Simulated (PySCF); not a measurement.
Gas-phase reaction: 3 AlHCl₂ + NH₃ + 2 N → 3 AlCl₂NH₂

Method: PySCF energies (xtb for GFN2) plus ideal-gas RRHO corrections (1 bar). † marks an energy on the PBE0/def2-TZVP geometry and frequencies; other levels use their own. MP2 and CCSD(T) freeze the core. 6-31G* has spherical d functions here. Open shells (unrestricted): N (multiplicity 4); the rest are closed-shell singlets. GFN2 has no spin-polarisation term. B3LYP is the form with VWN-RPA correlation. AlHCl₂, AlCl₂NH₂: computed as isolated molecules; such fragments, hydroxides, amides, oligomers or adducts are transient or little studied in the gas. MP2 isn't extrapolated to the basis-set limit; its ΔH°(298 K) is -1202.2 kJ in def2-SVP and -1302.1 kJ in def2-TZVPP. CCSD(T) isn't extrapolated to the basis-set limit; its ΔH°(298 K) is -1134.5 kJ in def2-SVP and -1228.3 kJ in def2-TZVPP. The harmonic model lacks anharmonicity and excited electronic states, which grow with temperature; levels with a mode under 35 cm⁻¹ are left out.

ΔH° and ΔS° at 298 K: B3LYP/6-31G* -1217 kJ, -395 J/K; CCSD(T)/def2-SVP† -1134 kJ, -397 J/K; GFN2-xTB -1792 kJ, -385 J/K; HF/6-31G* -680 kJ, -402 J/K; HF/def2-TZVP† -748 kJ, -397 J/K; MP2/def2-TZVPP† -1302 kJ, -397 J/K.

**Question.** With the heat capacities included, give log10 K (1 bar) at 500, 600, 1000, 1200, 1600 K from B3LYP/6-31G*, CCSD(T)/def2-SVP†, GFN2-xTB, HF/6-31G*, HF/def2-TZVP†, MP2/def2-TZVPP†.

**Answer.** 
```csv
T (K),B3LYP/6-31G*,CCSD(T)/def2-SVP†,GFN2-xTB,HF/6-31G*,HF/def2-TZVP†,MP2/def2-TZVPP†
500,106.5,97.8,167.1,50.0,57.4,115.3
600,85.3,78.1,136.0,38.2,44.4,92.7
1000,43.1,38.7,73.8,14.6,18.5,47.5
1200,32.5,28.9,58.3,8.8,12.1,36.2
1600,19.4,16.6,38.9,1.5,4.0,22.1
```
